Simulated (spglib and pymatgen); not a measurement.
**SmCuPb in P6₃mc**

Space group P6₃mc (No. 186); a = 4.628 Å, b = 4.628 Å, c = 7.544 Å, α = 90.00°, β = 90.00°, γ = 120.00°

```tsv
atom	site	symmetry	x	y	z
Sm	2a	3m.	0.0000	0.0000	0.4924
Cu	2b	3m.	0.6667	0.3333	0.3158
Pb	2b	3m.	0.3333	0.6667	0.2228
```

Task: What layers does a cut along (100) meet, and what is the surface unit cell?

Result: Surface mesh 4.628 Å × 7.544 Å, angle 90.0°, area 34.91 Å². The stacking repeats (up to a lateral shift) every 4.008 Å. Layers (atoms within 0.1 Å grouped), per mesh:

```
layer  height (Å)  atoms  gap to next (Å)
-----  ----------  -----  ---------------
1            0.00    Sm2             1.34
2            1.34  Cu Pb             1.34
3            2.67  Pb Cu             1.34
```

Structure: Materials Project mp-20637, relaxed with DFT. Worked out with spglib and pymatgen to 0.01 Å.
